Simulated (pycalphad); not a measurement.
## Phase fractions of Al-12.38Sn (at.%)

CALPHAD calculation (pycalphad, COST 507 light-alloy database (1999)), 1 atm. The data set is of 1999 and partly superseded. Amounts are mole fractions of atoms.

```json
[
 {"T (K)": "900", "LIQUID": "1.000", "FCC_A1": "-", "BCT_A5": "-"},
 {"T (K)": "850", "LIQUID": "0.266", "FCC_A1": "0.734", "BCT_A5": "-"},
 {"T (K)": "800", "LIQUID": "0.183", "FCC_A1": "0.817", "BCT_A5": "-"},
 {"T (K)": "750", "LIQUID": "0.158", "FCC_A1": "0.842", "BCT_A5": "-"},
 {"T (K)": "700", "LIQUID": "0.144", "FCC_A1": "0.856", "BCT_A5": "-"},
 {"T (K)": "650", "LIQUID": "0.136", "FCC_A1": "0.864", "BCT_A5": "-"},
 {"T (K)": "600", "LIQUID": "0.131", "FCC_A1": "0.869", "BCT_A5": "-"},
 {"T (K)": "550", "LIQUID": "0.128", "FCC_A1": "0.872", "BCT_A5": "-"},
 {"T (K)": "500", "LIQUID": "-", "FCC_A1": "0.875", "BCT_A5": "0.125"},
 {"T (K)": "450", "LIQUID": "-", "FCC_A1": "0.876", "BCT_A5": "0.124"},
 {"T (K)": "400", "LIQUID": "-", "FCC_A1": "0.876", "BCT_A5": "0.124"},
 {"T (K)": "350", "LIQUID": "-", "FCC_A1": "0.876", "BCT_A5": "0.124"}
]
```

FCC_A1 is fcc; BCT_A5 is bct (Sn).
